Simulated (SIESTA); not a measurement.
## Converging shifted k-point meshes: LiCl (I4mm, 2 atoms in the cell)

```yaml
crystal:
  lattice:
    - [0.00000, 2.57771, 2.57771]
    - [2.57771, 0.00000, 2.57771]
    - [2.57771, 2.57771, 0.00000]
  atoms:
    - { symbol: Li, position: [0.00970, 0.00970, 0.99030] }
    - { symbol: Cl, position: [0.50000, 0.50000, 0.50000] }
```

Level of theory: GGA PBEsol, numerical atomic orbitals DZP, PseudoDojo PBEsol standard norm-conserving potentials (rewritten from UPF to PSML) in SIESTA.

Base settings: XC.functional = GGA; XC.authors = PBEsol; potentials = PseudoDojo PBEsol standard; PAO.BasisSize = DZP; PAO.EnergyShift = 0.01 Ry; MeshCutoff = 400 Ry; kgrid.MonkhorstPack = 8 8 8; OccupationFunction = FD; ElectronicTemperature = 580.23 K; PAO.Polarization.NonPerturbative = true.

Shifted meshes do not hold Γ, so a gap read on them misses any band edge there.

Only quantities that move along the ladder and can be compared are tabulated.

The starting cell has typed, rounded lattice constants, without a prior relaxation at this level. Its lattice was rescaled by up to half a per cent. One atom was moved a little off its site on purpose. Values carry the incompleteness of an atom-centred basis.

```tsv
kgrid.MonkhorstPack	free energy less the last step's (meV/atom)	pressure (GPa)	largest difference of a force vector from the last step's (eV/Å)	gap on the mesh (eV)
2 2 2 shifted by 0.5 0.5 0.5	-2.41	-1.94	0.015	7.328
3 3 3 shifted by 0.5 0.5 0.5	0.20	-1.70	0.002	6.835
4 4 4 shifted by 0.5 0.5 0.5	0.00	-1.76	0.000	6.776
5 5 5 shifted by 0.5 0.5 0.5	0.00	-1.76	0.000	6.619
6 6 6 shifted by 0.5 0.5 0.5	0.00	-1.76	0.000	6.523
7 7 7 shifted by 0.5 0.5 0.5	0.00	-1.76	0.000	6.461
8 8 8 shifted by 0.5 0.5 0.5	0.00	-1.76	0.000	6.417
9 9 9 shifted by 0.5 0.5 0.5	0.00	-1.76	0.000	6.387
10 10 10 shifted by 0.5 0.5 0.5	0.00	-1.76	0.000	6.365
11 11 11 shifted by 0.5 0.5 0.5	0.00	-1.76	0.000	6.349
12 12 12 shifted by 0.5 0.5 0.5	0.00	-1.76	0.000	6.337
13 13 13 shifted by 0.5 0.5 0.5	0.00	-1.76	0.000	6.328
14 14 14 shifted by 0.5 0.5 0.5	0.00	-1.76	0.000	6.320
16 16 16 shifted by 0.5 0.5 0.5	0.00	-1.76	0.000	6.308
18 18 18 shifted by 0.5 0.5 0.5	0.00	-1.76	0.000	6.300
19 19 19 shifted by 0.5 0.5 0.5	0.00	-1.76	0.000	6.297
22 22 22 shifted by 0.5 0.5 0.5	0.00	-1.76	0.000	6.290
24 24 24 shifted by 0.5 0.5 0.5	0.00	-1.76	0.000	6.287
```

Coarsest kgrid.MonkhorstPack that holds the forces within 0.01 eV/Å of the last step, with all finer ones: 3 3 3 shifted by 0.5 0.5 0.5; the step before is off by 0.015 eV/Å.

Coarsest kgrid.MonkhorstPack that holds the free energy within 0.5 meV/atom of the last step, with all finer ones: 3 3 3 shifted by 0.5 0.5 0.5; the step before is off by 2.4 meV/atom.
